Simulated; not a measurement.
DFT, PBE, plane waves, the program's default PAW files: AlAg(PSe3)2 (from the phase in space group 5, mp-1228964) (AlP2Se6Ag), 10 atoms. Basis and mesh were picked for this test and aren't claimed converged.

cell: 6.43, 6.43, 7.39 Å; 98, 98, 120°
task: single point
k mesh: 4×4×4
hamiltonian.xc: pbe
kind of files: paw
scf.occupations.method: fermi_dirac
scf.occupations.width: 0.05 eV
output.forces: true
binding of workers (--pin): off
k-point pools (--kpoint-pools): 1
memory maximum (--max-ram): 8GiB
accuracy: medium (default)
basis.precision: auto (default)
basis.xc_grid: 2 (default)
scf.mixing.algorithm: auto (default)
scf.mixing.preconditioner: auto (default)
scf.convergence.dr2_threshold: 2.53929e-07 (default)
scf.lower_state_search: light (default)
k-points after symmetry: 24
bands at the start: 74
electrons: 128
plane waves at Γ: 4997
cutoff (eV): 420
FFT grid: 45×45×50
symmetry operations: 2

One run each.

All on 4 threads. Base settings, kept where nothing else is said: scf.eigensolver.kind = auto (default), scf.eigensolver.mixed_precision = false (default), scf.eigensolver.cushion = auto (default), scf.eigensolver.full_accuracy = false (default), scf.algorithm = auto (default) (scf.eigensolver.max_subspace_factor, scf.eigensolver.real_solve not set). The settings tried:
- scf.eigensolver.full_accuracy = true
- scf.eigensolver.kind = davidson
- scf.algorithm = density_mixing
- scf.eigensolver.kind = davidson, scf.eigensolver.max_subspace_factor = 6
- scf.eigensolver.kind = davidson, scf.eigensolver.cushion = true
- scf.eigensolver.kind = davidson, scf.eigensolver.mixed_precision = true
- scf.eigensolver.real_solve = false
- scf.eigensolver.kind = davidson, scf.eigensolver.max_subspace_factor = 2
- scf.eigensolver.mixed_precision = true
- scf.algorithm = direct_min
- the base settings

Question: Which settings need the fewest applications of H to a band, which the most, and do any fail to converge?

Answer: Fewest applications of H to a band, with those close behind: scf.eigensolver.real_solve = false (31651); the base settings (31708); scf.algorithm = density_mixing (31708). Most among those that reach the base run's result: scf.algorithm = direct_min (84597). All converged.

| setting | applications of H to a band | SCF iterations (all cycles of the run, searches included) | end |
|---|---|---|---|
| scf.eigensolver.real_solve = false | 31651 | 8 | converged |
| the base settings | 31708 | 8 | converged |
| scf.algorithm = density_mixing | 31708 | 8 | converged |
| scf.eigensolver.kind = davidson, scf.eigensolver.cushion = true | 39056 | 6 | converged |
| scf.eigensolver.kind = davidson, scf.eigensolver.mixed_precision = true | 40425 | 7 | converged |
| scf.eigensolver.mixed_precision = true | 40425 | 7 | converged |
| scf.eigensolver.kind = davidson | 40510 | 7 | converged |
| scf.eigensolver.kind = davidson, scf.eigensolver.max_subspace_factor = 6 | 40510 | 7 | converged |
| scf.eigensolver.kind = davidson, scf.eigensolver.max_subspace_factor = 2 | 48436 | 7 | converged |
| scf.eigensolver.full_accuracy = true | 57792 | 6 | converged |
| scf.algorithm = direct_min | 84597 | 6 | converged |

An iteration's cost differs between solvers, so these counts don't give the time.

Keys are those of the program.
